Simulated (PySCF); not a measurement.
Zn(Me)(SiH3), SMILES [CH3][Zn][SiH3] (CH6SiZn), PBE0/def2-SVP optimised geometry.

```
9

Zn     0.30    -0.35     0.00
C      2.25    -0.34     0.00
H      2.65     0.66     0.21
H      2.66    -0.67    -0.97
H      2.66    -1.03     0.77
Si    -2.08    -0.35     0.00
H     -2.66    -1.04    -1.20
H     -2.66     1.04     0.00
H     -2.66    -1.04     1.20
```

Density from PBE0/def2-TZVP (PySCF) at that geometry.

Minimum of the electron density along straight lines between bonded atoms, close to the bond critical point (lines longer than 1.1 times the sum of covalent radii, or with two minima, are not listed):

| bond | length / Å | ρ at the minimum / e bohr⁻³ | ∇²ρ there / e bohr⁻⁵ | position (fraction from the first atom) |
|---|---|---|---|---|
| Zn1–C2 | 1.953 | 0.112 | 0.23 | 0.49 |
| C2–H3 | 1.102 | 0.264 | -0.85 | 0.64 |
| C2–H4 | 1.102 | 0.264 | -0.85 | 0.64 |
| C2–H5 | 1.102 | 0.264 | -0.85 | 0.64 |
| Zn1–Si6 | 2.385 | 0.075 | -0.01 | 0.47 |
| Si6–H7 | 1.501 | 0.115 | 0.15 | 0.49 |
| Si6–H8 | 1.501 | 0.115 | 0.15 | 0.49 |
| Si6–H9 | 1.501 | 0.115 | 0.15 | 0.49 |
